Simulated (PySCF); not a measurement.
Gas-phase reaction: 2 CrO2Cl2 + O2 → 2 CrO3 + 2 Cl2

Computed with PySCF and rigid-rotor harmonic-oscillator thermochemistry at 1 bar. † marks an energy on the PBE0/def2-TZVP geometry and frequencies; other levels use their own. MP2 freezes the core. 6-31G* has spherical d functions here. Open shells (unrestricted): O2 (multiplicity 3); the rest are closed-shell singlets. B3LYP is the form with VWN-RPA correlation. MP2 isn't extrapolated to the basis-set limit. Strong static correlation: CrO3.

```tsv
level	ΔH°(298 K), kJ
B3LYP/def2-TZVP†	?
BLYP/def2-TZVP†	?
HF/6-31G*	526
MP2/def2-SVP†	669
PBE/def2-SVP	?
PBE/def2-TZVP†	?
PBE0/def2-QZVP†	481
ωB97M-V/def2-TZVP†	456
```

Q: What belongs in the gaps?

A: 
- B3LYP/def2-TZVP†, ΔH°(298 K), kJ: 453
- BLYP/def2-TZVP†, ΔH°(298 K), kJ: 428
- PBE/def2-SVP, ΔH°(298 K), kJ: 501
- PBE/def2-TZVP†, ΔH°(298 K), kJ: 455
